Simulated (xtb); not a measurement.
Input file for xtb: GFN2-xTB on C3H7F (SMILES CCCF), a point of a torsion scan.

```
$ xtb mol.xyz --gfn 2 --sp --chrg 0 --uhf 0
11

C     -1.26898192    -0.23182018    -0.05255649
C     -0.01643385     0.63588221    -0.01590511
C      1.25038261    -0.19556062     0.13949581
F      1.62238756    -0.73632353    -1.06982563
H     -1.38386198    -0.77559703     0.88261620
H     -2.15258674     0.38266414    -0.20527245
H     -1.20432385    -0.95075060    -0.86598523
H      0.06502699     1.21616478    -0.93636587
H     -0.07414632     1.33257620     0.82235239
H      1.10730894    -1.03337600     0.82894406
H      2.09594829     0.41844120     0.46786101
```

The head of its log:

```
[...]
           -------------------------------------------------
          |                Calculation Setup                |
           -------------------------------------------------



           -------------------------------------------------
          |                 G F N 2 - x T B                 |
           -------------------------------------------------

        Reference                      10.1021/acs.jctc.8b01176
      * Hamiltonian:
        H0-scaling (s, p, d)           1.850000    2.230000    2.230000
        zeta-weighting                 0.500000
      * Dispersion:
        s8                             2.700000
        a1                             0.520000
        a2                             5.000000
        s9                             5.000000
      * Repulsion:
        kExp                           1.500000    1.000000
        rExp                           1.000000
      * Coulomb:
        alpha                          2.000000
        third order                    shell-resolved
        anisotropic                    true
        a3                             3.000000
        a5                             4.000000
        cn-shift                       1.200000
        cn-exp                         4.000000
        max-rad                        5.000000


          ...................................................
          :                      SETUP                      :
          :.................................................:
          :  # basis functions                  23          :
          :  # atomic orbitals                  23          :
          :  # shells                           15          :
          :  # electrons                        26          :
          :  max. iterations                   250          :
          :  Hamiltonian                  GFN2-xTB          :
          :  restarted?                      false          :
          :  GBSA solvation                  false          :
          :  PC potential                    false          :
          :  electronic temp.          300.0000000     K    :
          :  accuracy                    1.0000000          :
          :  -> integral cutoff          0.2500000E+02      :
          :  -> integral neglect         0.1000000E-07      :
          :  -> SCF convergence          0.1000000E-05 Eh   :
          :  -> wf. convergence          0.1000000E-03 e    :
          :  Broyden damping             0.4000000          :
          :  net charge                          0          :
          :  unpaired electrons                  0          :
          ...................................................

 iter      E             dE          RMSdq      gap      omega  full diag
   1    -14.8412504 -0.148413E+02  0.341E+00   13.61       0.0  T
   2    -14.8763342 -0.350837E-01  0.178E+00   13.10       1.0  T
```

Q: Give the final energy of this run.

A: -14.7239 hartree.
